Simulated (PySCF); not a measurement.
Gas-phase reaction: 3 SiH₂(NH₂)₂ → 2 H₃SiNH₂ + Si(NH₂)₄

Computed with PySCF and rigid-rotor harmonic-oscillator thermochemistry at 1 bar. † marks an energy on the PBE0/def2-TZVP geometry and frequencies; other levels use their own. 6-31G* has spherical d functions here. All species are closed-shell singlets. SiH₂(NH₂)₂, H₃SiNH₂, Si(NH₂)₄: computed as isolated molecules; such fragments, hydroxides, amides, oligomers or adducts are transient or little studied in the gas.

HF/6-31G* gives ΔH°(298 K) = -18 kJ.

### Question
What do r2SCAN/def2-TZVP†, BLYP/def2-TZVP†, PBE0/def2-SVP† give?

### Answer
r2SCAN/def2-TZVP†: -14 kJ; BLYP/def2-TZVP†: -7 kJ; PBE0/def2-SVP†: -14 kJ. For scale, ΔH°(298 K) is -18 kJ at this level, -16 kJ at ωB97M-V/def2-TZVP†, and runs from -19 to 31 kJ over the 18 levels computed († marks an energy on the PBE0/def2-TZVP geometry).
